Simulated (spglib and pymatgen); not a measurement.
Hf3Ga3Pd2Pt structure problem

A powder of Hf3Ga3Pd2Pt is hexagonal.

Simulated powder pattern, Cu Kα, λ = 1.54184 Å (kinematic, ideal powder, no thermal factors, no anomalous dispersion; the 18 strongest lines at most, above 1 %, up to 2θ = 90°):

| 2θ (°) | I/Imax (%) |
|---|---|
| 14.24 | 16 |
| 24.79 | 19 |
| 28.70 | 7.9 |
| 35.86 | 100 |
| 38.28 | 34 |
| 38.77 | 78 |
| 40.48 | 10 |
| 41.41 | 7.9 |
| 43.65 | 48 |
| 46.56 | 23 |
| 52.39 | 17 |
| 53.08 | 16 |
| 59.78 | 15 |
| 66.72 | 12 |
| 70.50 | 17 |
| 71.40 | 27 |
| 77.82 | 9.7 |
| 82.26 | 13 |

Task: Index the lines and give the lattice centring and cell parameters.

Result: Centring P, a = 7.183 Å, b = 7.183 Å, c = 6.985 Å, α = 90.00°, β = 90.00°, γ = 120.00°. Lines: 14.24° (1 0 -1 0), 24.79° (1 1 -2 0), 28.70° (2 0 -2 0), 35.86° (1 1 -2 2), 38.28° (1 2 -3 0)+(2 1 -3 0), 38.77° (2 0 -2 2), 40.48° (1 2 -3 1)+(2 1 -3 1), 41.41° (1 0 -1 3), 43.65° (3 0 -3 0), 46.56° (2 1 -3 2)+(1 2 -3 2), 52.39° (0004), 53.08° (1 3 -4 0)+(3 1 -4 0), 59.78° (3 1 -4 2)+(1 3 -4 2), 66.72° (1 2 -3 4)+(2 1 -3 4), 70.50° (3 0 -3 4), 71.40° (3 2 -5 2)+(2 3 -5 2), 77.82° (1 3 -4 4)+(3 1 -4 4), 82.26° (5 0 -5 2). The structure behind the pattern has space group P-6 (No. 174); the lines alone need not fix it.

Structure: Materials Project mp-1224422, relaxed with DFT. (spglib and pymatgen; tolerance 0.01 Å.)
